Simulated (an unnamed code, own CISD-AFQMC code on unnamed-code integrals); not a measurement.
C2H3NSi, SMILES `C#C[Si]N` (excited triplet) (charge 0, multiplicity 3). This triplet is an excited state, 1.94 eV above the relaxed singlet at the level B3LYP/cc-pVTZ // PBE0-D3(BJ)/def2-TZVP (unnamed code).

Cartesian coordinates (Å):
```xyz
7

C      2.3609     0.0730    -0.0552
C      1.1840    -0.2120    -0.1513
Si    -0.4982    -0.7661    -0.3880
N     -1.7829     0.1186     0.3268
H      3.3892     0.3358     0.0390
H     -2.3850     0.6950    -0.2403
H     -2.2679    -0.2444     1.1326
```
Charge 0, spin multiplicity 3.

Frozen-core correlation energies in cc-pVDZ at a geometry from PBE0-D3(BJ)/def2-TZVP, on an HF energy of -420.76215 Ha (<S^2> = 2.15). Wave-function levels are from the unnamed code, the walk from an own CISD-AFQMC code on the unnamed code integrals (time step 0.005/Ha, trial state from CCSD amplitudes, largest double 0.07).

```tsv
level	correlation energy (mHa)
MP2	-466.5
CCSD	-507.1
CCSD(T)	-526.5
```

Task: What correlation energy does phaseless AFQMC give, and where does it lie among these levels?

Result: -528.8 ± 0.5 mHa (one standard error). AFQMC minus each level: MP2 -62.3 mHa, CCSD -21.8 mHa, CCSD(T) -2.4 mHa. The trial state is poor here (a large double or spin contamination), so the constraint can bias the walk beyond its error bar.
